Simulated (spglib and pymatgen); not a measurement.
The cell below is in an arbitrary setting: basis, origin, orientation and order of atoms are not standard.

```yaml
crystal:
  lattice:
    - [2.93538, -3.78949, 5.91813]
    - [5.65614, -4.98105, -1.09461]
    - [7.02667, 1.61817, 2.45121]
  atoms:
    - { symbol: Be, position: [0.73173, 0.64875, 0.16688] }
    - { symbol: Be, position: [0.75130, 0.47556, 0.99369] }
    - { symbol: Be, position: [0.73173, 0.14875, 0.16688] }
    - { symbol: Be, position: [0.05854, 0.47556, 0.99369] }
    - { symbol: Be, position: [0.40492, 0.82194, 0.64731] }
    - { symbol: Be, position: [0.05854, 0.16832, 0.99369] }
    - { symbol: Be, position: [0.73173, 0.64875, 0.66688] }
    - { symbol: Be, position: [0.73173, 0.14875, 0.66688] }
    - { symbol: Be, position: [0.23173, 0.14875, 0.66688] }
    - { symbol: Be, position: [0.23173, 0.64875, 0.66688] }
    - { symbol: Be, position: [0.05854, 0.47556, 0.68645] }
    - { symbol: Be, position: [0.40492, 0.82194, 0.34007] }
    - { symbol: Be, position: [0.71216, 0.82194, 0.34007] }
    - { symbol: Be, position: [0.40492, 0.12918, 0.34007] }
    - { symbol: Be, position: [0.23173, 0.14875, 0.16688] }
    - { symbol: Cu, position: [0.60892, 0.02594, 0.03531] }
    - { symbol: Cu, position: [0.85454, 0.78032, 0.78969] }
    - { symbol: Cu, position: [0.60892, 0.51718, 0.54407] }
    - { symbol: Cu, position: [0.36330, 0.27156, 0.78969] }
    - { symbol: Cu, position: [0.85454, 0.27156, 0.29845] }
    - { symbol: Cu, position: [0.85454, 0.27156, 0.78969] }
    - { symbol: Cu, position: [0.10016, 0.02594, 0.54407] }
    - { symbol: Cu, position: [0.60892, 0.02594, 0.54407] }
    - { symbol: Ta, position: [0.42406, 0.45642, 0.97455] }
    - { symbol: Ta, position: [0.03940, 0.45642, 0.35921] }
    - { symbol: Ta, position: [0.03940, 0.84108, 0.97455] }
    - { symbol: Ta, position: [0.42406, 0.45642, 0.35921] }
    - { symbol: Ta, position: [0.03940, 0.84108, 0.35921] }
    - { symbol: Ta, position: [0.42406, 0.84108, 0.97455] }
```

**Question.** What is the symmetry of this crystal? Give space group, standard cell and sites.

**Answer.** Cubic, point group m-3m, Pearson symbol cF116; the primitive cell holds 29 atoms. Sites, in one of the equivalent choices of origin:

Space group Fm-3m (No. 225); a = 10.770 Å, b = 10.770 Å, c = 10.770 Å, α = 90.00°, β = 90.00°, γ = 90.00°

```tsv
atom	site	symmetry	x	y	z
Ta	24e	4m.m	0.0000	0.0000	0.3077
Be	4a	m-3m	0.0000	0.0000	0.0000
Be	24d	m.mm	0.0000	0.2500	0.2500
Be	32f	.3m	0.3268	0.3268	0.3268
Cu	32f	.3m	0.1228	0.1228	0.1228
```

The structure is the DFT-relaxed one (GGA, GGA+U or r2SCAN) of Materials Project entry mp-30439. Analysis: spglib and pymatgen, 0.01 Å.
